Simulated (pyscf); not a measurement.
Optimised with ωB97X-D3(BJ)/def2-SVP in PySCF.

Problem. Estimate by transition-state theory the rate constant of HO–Ti(OH)(OH)–OH + methanol (H₃C–OH) → H₃C–O–Ti(OH)(OH)–OH + water (H₂O) (singlet surface; O–Ti, H–O broken, O–Ti, H–O formed) at 1200 K, with ωB97M-D3(BJ)/def2-TZVP energies (ideal gas, 1 atm, RRHO with modes under 100 cm⁻¹ raised to 100, one conformer, R ln 2 for chiral ones without a mode under 150 cm⁻¹; no tunnelling).

Solution. The electronic barrier is 3.0 kcal/mol and the thermal terms add +48.7, so ΔG‡ = 51.7 kcal/mol. With k_BT/h = 2.50e+13 s⁻¹ and RT = 2.385 kcal/mol, and a volume of 1.64e-19 cm³ per molecule at 1 atm, k = 1.6e-15 cm³ molecule⁻¹ s⁻¹. Wigner's tunnelling factor for 900i cm⁻¹ would be 1.05. A shift of 1 kcal/mol in the barrier changes k by a factor 1.5. On the reactant side the descent ends in an adduct with a O–Ti contact (not fully relaxed), 13.3 kcal/mol under the separated species and 14.6 kcal/mol under the saddle at ωB97X-D3(BJ)/def2-TZVP. On the product side the descent ends in an adduct with a O–Ti contact, 9.9 kcal/mol under the separated species and 13.4 kcal/mol under the saddle at ωB97X-D3(BJ)/def2-TZVP. What is counted as formed (O–Ti) is already present as a longer contact in the reactant adduct; forming that adduct is a step of its own. What is counted as broken (O–Ti) persists as a longer contact in the product adduct; parting that adduct is a step of its own. One saddle was located; it need not be the lowest between these sides.
